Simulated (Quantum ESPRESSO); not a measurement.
Input and output of a dielectric-response calculation for LiF (Fm-3m, 2 atoms in the cell) (Quantum ESPRESSO).

Level of theory: PBE, SSSP 1.1.2 efficiency (PBE) pseudopotentials (plane waves; Quantum ESPRESSO).

```
CELL_PARAMETERS angstrom
     -2.02104     0.00000     2.02104
      0.00000     2.02104     2.02104
     -2.02104     2.02104     0.00000
ATOMIC_POSITIONS crystal
  Li 0.00000 0.00000 0.00000
  F  0.50000 0.50000 0.50000
```

Reference input (self-consistent single point, DFT, PBE, plane waves, SSSP 1.1.2 efficiency (PBE) pseudopotentials): ecutwfc = 40 Ry; ecutrho = 320 Ry; occupations = smearing; smearing = fd; degauss = 0.0036749 Ry; potentials = {Li: li_pbe_v1.4.uspp.F.UPF, F: f_pbe_v1.4.uspp.F.UPF}; K_POINTS = automatic 10 10 10 0 0 0; conv_thr = 1e-11 Ry. This run's input differs from it in these lines:

```diff
@@ -14,7 +14,6 @@
     ntyp = 2
-    ecutwfc = 40
-    ecutrho = 320
-    occupations = 'smearing'
-    smearing = 'fd'
-    degauss = 0.0036749
+    ecutwfc = 52
+    ecutrho = 416
+    occupations = 'fixed'
+    nbnd = 9
 /
```

Step 2 (ph.x):

```fortran
phonons at the zone centre
&inputph
    prefix = 'pwscf'
    outdir = './work'
    tr2_ph = 1.0d-14
    trans = .false.
    epsil = .true.
    zeu = .true.
/
0.0 0.0 0.0
```

Log, with long lists cut:

Output of step 1:

```
     Self-consistent Calculation

     iteration #  1     ecut=    52.00 Ry     beta= 0.70

---- Real-time Memory Report at c_bands before calling an iterative solver
            60 MiB given to the printing process from OS
            26 MiB allocation reported by mallinfo(arena+hblkhd)
------------------

     Threshold (ethr) on eigenvalues was too large:
     Diagonalizing with lowered threshold

---- Real-time Memory Report at c_bands before calling an iterative solver
            68 MiB given to the printing process from OS
            34 MiB allocation reported by mallinfo(arena+hblkhd)
------------------

   [... lines left out ...]

---- Real-time Memory Report at c_bands before calling an iterative solver
            70 MiB given to the printing process from OS
            36 MiB allocation reported by mallinfo(arena+hblkhd)
------------------

     total energy              =     -63.36500575 Ry
     estimated scf accuracy    <          8.8E-11 Ry

     iteration #  9     ecut=    52.00 Ry     beta= 0.70

---- Real-time Memory Report at c_bands before calling an iterative solver
            70 MiB given to the printing process from OS
            36 MiB allocation reported by mallinfo(arena+hblkhd)
------------------
     End of self-consistent calculation

     highest occupied, lowest unoccupied level (ev):     0.7857    9.7596

!    total energy              =     -63.36500575 Ry
     estimated scf accuracy    <          8.0E-12 Ry

     convergence has been achieved in   9 iterations

     Forces acting on atoms (cartesian axes, Ry/au):

     atom    1 type  1   force =     0.00000000   -0.00000000    0.00000000
     atom    2 type  2   force =    -0.00000000   -0.00000000    0.00000000

     Total force =     0.000000     Total SCF correction =     0.000000

          total   stress  (Ry/bohr**3)                   (kbar)     P=       12.25
   0.00008328  -0.00000000   0.00000000           12.25       -0.00        0.00
  -0.00000000   0.00008328   0.00000000           -0.00       12.25        0.00
   0.00000000   0.00000000   0.00008328            0.00        0.00       12.25

   JOB DONE.
```

Output of step 2:

```
     Reading xml data from directory:

     ./work/pwscf.save/

     G-vector sticks info
     --------------------
     sticks:   dense  smooth     PW     G-vecs:    dense   smooth      PW
     Sum         847     421    139                16049     5673    1067

     Reading collected, re-writing distributed wavefunctions in ./work/

     Number and degeneracy of irreps per q-point
       N         xq(1)         xq(2)         xq(3)   N irreps
       1   0.000000000   0.000000000   0.000000000       2
        3   3

     Calculation of q =    0.0000000   0.0000000   0.0000000

     phonons at the zone centre

     bravais-lattice index     =            2
     lattice parameter (alat)  =       7.6384  a.u.
     unit-cell volume          =     111.4178 (a.u.)^3
     number of atoms/cell      =            2
     number of atomic types    =            2
     kinetic-energy cut-off    =      52.0000  Ry
     charge density cut-off    =     416.0000  Ry
     convergence threshold     =      1.0E-14
     beta                      =       0.7000
     number of iterations used =            4
     Exchange-correlation= PBE
                           (   1   4   3   4   0   0   0)

     crystal axes: (cart. coord. in units of alat)
               a(1) = ( -0.5000  0.0000  0.5000 )
               a(2) = (  0.0000  0.5000  0.5000 )
               a(3) = ( -0.5000  0.5000  0.0000 )

     reciprocal axes: (cart. coord. in units 2 pi/alat)
               b(1) = ( -1.0000 -1.0000  1.0000 )
               b(2) = (  1.0000  1.0000  1.0000 )
               b(3) = ( -1.0000  1.0000 -1.0000 )

     Atoms inside the unit cell:

     Cartesian axes

     site n.  atom      mass           positions (alat units)
        1  Li      6.9400   tau(    1) = (    0.00000    0.00000    0.00000  )
        2  F      18.9984   tau(    2) = (   -0.50000    0.50000    0.50000  )

     49 Sym.Ops. (with q -> -q+G )

     G cutoff =  614.8133  (  16049 G-vectors)     FFT grid: ( 36, 36, 36)
     number of k points=    47
                       cart. coord. in units 2pi/alat
        k(    1) = (   0.0000000   0.0000000   0.0000000), wk =   0.0020000
        k(    2) = (  -0.1000000   0.1000000  -0.1000000), wk =   0.0160000
        k(    3) = (  -0.2000000   0.2000000  -0.2000000), wk =   0.0160000
   [... 44 lines left out ...]

     ./li_pbe_v1.4.uspp.F.UPF
     Pseudo is Ultrasoft, Zval =  3.0
     Using radial grid of  751 points,  5 beta functions with:
     Q(r) pseudized with 10 coefficients,  rinner =    1.150   1.150   1.150

     ./f_pbe_v1.4.uspp.F.UPF
     Pseudo is Ultrasoft, Zval =  7.0
     Using radial grid of  799 points,  4 beta functions with:
     Q(r) pseudized with  8 coefficients,  rinner =    0.950   0.950   0.950

     Mode symmetry, O_h (m-3m)  point group:

     Electric field:
     Dielectric constant
     Born effective charges as d Force / d E

     Atomic displacements:
     There are    2 irreducible representations

     Representation     1      3 modes -  To be done

     Representation     2      3 modes -  To be done

     Electric Fields Calculation

      iter #   1   av.it.:   5.5
      thresh= 1.000E-02 alpha_mix =  0.700 |ddv_scf|^2 =  1.231E-08

      iter #   2   av.it.:  10.2
      thresh= 1.109E-05 alpha_mix =  0.700 |ddv_scf|^2 =  1.149E-09

   [... 2 blocks of this kind left out ...]

      iter #   5   av.it.:  10.7
      thresh= 2.067E-08 alpha_mix =  0.700 |ddv_scf|^2 =  1.075E-16

     End of electric fields calculation

          Dielectric constant in cartesian axis

          (       2.046445965      -0.000000000      -0.000000000 )
          (      -0.000000000       2.046445965      -0.000000000 )
          (       0.000000000       0.000000000       2.046445965 )

          Effective charges (d Force / dE) in cartesian axis without acoustic sum rule applied (asr)

           atom    1  Li    Mean Z*:        1.04937
      Ex  (        1.04937       -0.00000        0.00000 )
      Ey  (       -0.00000        1.04937        0.00000 )
      Ez  (       -0.00000        0.00000        1.04937 )
           atom    2  F     Mean Z*:       -1.04930
      Ex  (       -1.04930       -0.00000       -0.00000 )
      Ey  (       -0.00000       -1.04930        0.00000 )
      Ez  (       -0.00000        0.00000       -1.04930 )

          Effective charges Sum: Mean:        0.00007
              0.00007       -0.00000       -0.00000
             -0.00000        0.00007        0.00000
             -0.00000        0.00000        0.00007

          Effective charges (d Force / dE) in cartesian axis with asr applied:
           atom    1  Li    Mean Z*:        1.04934
      E*x (        1.04934        0.00000        0.00000 )
      E*y (        0.00000        1.04934       -0.00000 )
      E*z (        0.00000       -0.00000        1.04934 )
           atom    2  F     Mean Z*:       -1.04934
      E*x (       -1.04934       -0.00000       -0.00000 )
      E*y (       -0.00000       -1.04934        0.00000 )
      E*z (       -0.00000        0.00000       -1.04934 )
   JOB DONE.
```

The run converged in 9 iterations. 

Summary of the result:
```
Quantity                                                                                            Result
----------------------------------------------------------------------------------------  ----------------
Free energy E − TS                                                                            -862.1248 eV
Top of the valence band (on the code's own zero)                                                   0.79 eV
Gap on the k-point mesh                                                                            8.97 eV
Pressure                                                                                          1.23 GPa
ε∞ at this k-point mesh, which may be far from converged in small-gap cells (xx, yy, zz)  2.05, 2.05, 2.05
Born charges at this mesh (mean of the diagonal, e)                                       Li 1.05, F -1.05
```

The starting cell has typed, rounded lattice constants, without a prior relaxation at this level. Its lattice was rescaled by up to half a per cent.
